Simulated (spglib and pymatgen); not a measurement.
**SrTeH2O4 structure problem**

Space group P2₁/c (No. 14); a = 7.979 Å, b = 7.257 Å, c = 8.404 Å, α = γ = 90.00°, β = 107.27°

```json
[
 {"atom": "Sr", "site": "4e", "symmetry": "1", "x": "0.6008", "y": "0.3610", "z": "0.3370"},
 {"atom": "Te", "site": "4e", "symmetry": "1", "x": "0.2191", "y": "0.1724", "z": "0.4937"},
 {"atom": "H", "site": "4e", "symmetry": "1", "x": "0.1937", "y": "0.5574", "z": "0.2951"},
 {"atom": "H", "site": "4e", "symmetry": "1", "x": "0.0138", "y": "0.5860", "z": "0.3386"},
 {"atom": "O", "site": "4e", "symmetry": "1", "x": "0.4353", "y": "0.1971", "z": "0.0503"},
 {"atom": "O", "site": "4e", "symmetry": "1", "x": "0.3061", "y": "0.5227", "z": "0.1481"},
 {"atom": "O", "site": "4e", "symmetry": "1", "x": "0.2215", "y": "0.0725", "z": "0.2868"},
 {"atom": "O", "site": "4e", "symmetry": "1", "x": "0.8561", "y": "0.0874", "z": "0.1121"}
]
```

### Question
Which reflections appear in the electron diffraction pattern down [112]?

### Answer
one of each Friedel pair, out to 0.76 1/Å (kinematic intensities, thin crystal, no double diffraction; above 0.5 % of the strongest):

```json
[
 {"hkl": "1 -1 0", "g (1/Å)": "0.190", "d (Å)": "5.255", "I (%)": "45"},
 {"hkl": "0 2 -1", "g (1/Å)": "0.302", "d (Å)": "3.306", "I (%)": "5.6"},
 {"hkl": "3 -1 -1", "g (1/Å)": "0.401", "d (Å)": "2.497", "I (%)": "13"},
 {"hkl": "2 2 -2", "g (1/Å)": "0.410", "d (Å)": "2.439", "I (%)": "25"},
 {"hkl": "1 -3 1", "g (1/Å)": "0.462", "d (Å)": "2.165", "I (%)": "100"},
 {"hkl": "1 3 -2", "g (1/Å)": "0.480", "d (Å)": "2.081", "I (%)": "38"},
 {"hkl": "4 0 -2", "g (1/Å)": "0.510", "d (Å)": "1.961", "I (%)": "28"},
 {"hkl": "3 -3 0", "g (1/Å)": "0.571", "d (Å)": "1.752", "I (%)": "19"},
 {"hkl": "4 -2 -1", "g (1/Å)": "0.573", "d (Å)": "1.745", "I (%)": "1.7"},
 {"hkl": "3 3 -3", "g (1/Å)": "0.615", "d (Å)": "1.626", "I (%)": "0.8"},
 {"hkl": "2 -4 1", "g (1/Å)": "0.638", "d (Å)": "1.566", "I (%)": "0.6"},
 {"hkl": "5 -1 -2", "g (1/Å)": "0.644", "d (Å)": "1.553", "I (%)": "46"},
 {"hkl": "5 1 -3", "g (1/Å)": "0.666", "d (Å)": "1.501", "I (%)": "23"},
 {"hkl": "2 4 -3", "g (1/Å)": "0.674", "d (Å)": "1.484", "I (%)": "24"},
 {"hkl": "5 -3 -1", "g (1/Å)": "0.754", "d (Å)": "1.326", "I (%)": "6.5"},
 {"hkl": "1 -5 2", "g (1/Å)": "0.757", "d (Å)": "1.321", "I (%)": "49"}
]
```

Structure: Materials Project mp-1200674, relaxed with DFT. Worked out with spglib and pymatgen to 0.01 Å.
